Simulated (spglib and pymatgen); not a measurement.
Ba2SmCu3O7 structure problem

An unreduced description of a crystal follows.

```
CELL_PARAMETERS angstrom
     11.44918    -0.94071    -6.25232
      4.40638     1.56670     2.94654
      9.50761    -4.32116    -6.81738
ATOMIC_POSITIONS crystal
  Ba 0.39808 0.20401 0.34751
  Ba 0.75784 0.84425 0.34751
  Cu 0.92736 0.17473 0.34751
  Cu 0.22856 0.87353 0.34751
  Cu 0.57796 0.52413 0.34751
  O  0.70335 0.39874 0.84751
  O  0.07796 0.52413 0.84751
  O  0.70353 0.89856 0.84751
  O  0.73656 0.36553 0.34751
  O  0.41936 0.68273 0.34751
  O  0.45257 0.64952 0.84751
  O  0.45239 0.14970 0.84751
  Sm 0.07796 0.52413 0.34751
```

**Question.** Determine the space group and list the independent atoms.

**Answer.** Orthorhombic, point group mmm, Pearson symbol oP13; the primitive cell holds 13 atoms. Sites, in one of the equivalent choices of origin:

Space group Pmmm (No. 47); a = 3.878 Å, b = 3.939 Å, c = 11.854 Å, α = β = γ = 90.00°

```json
[
 {"atom": "Ba", "site": "2t", "symmetry": "mm2", "x": "0.5000", "y": "0.5000", "z": "0.1799"},
 {"atom": "Sm", "site": "1h", "symmetry": "mmm", "x": "0.5000", "y": "0.5000", "z": "0.5000"},
 {"atom": "Cu", "site": "2q", "symmetry": "mm2", "x": "0.0000", "y": "0.0000", "z": "0.3494"},
 {"atom": "Cu", "site": "1a", "symmetry": "mmm", "x": "0.0000", "y": "0.0000", "z": "0.0000"},
 {"atom": "O", "site": "2q", "symmetry": "mm2", "x": "0.0000", "y": "0.0000", "z": "0.1586"},
 {"atom": "O", "site": "2r", "symmetry": "mm2", "x": "0.0000", "y": "0.5000", "z": "0.3744"},
 {"atom": "O", "site": "2s", "symmetry": "mm2", "x": "0.5000", "y": "0.0000", "z": "0.3746"},
 {"atom": "O", "site": "1e", "symmetry": "mmm", "x": "0.0000", "y": "0.5000", "z": "0.0000"}
]
```

Coordinates from mp-21451 of the Materials Project (computed, not measured). Worked out with spglib and pymatgen to 0.01 Å.
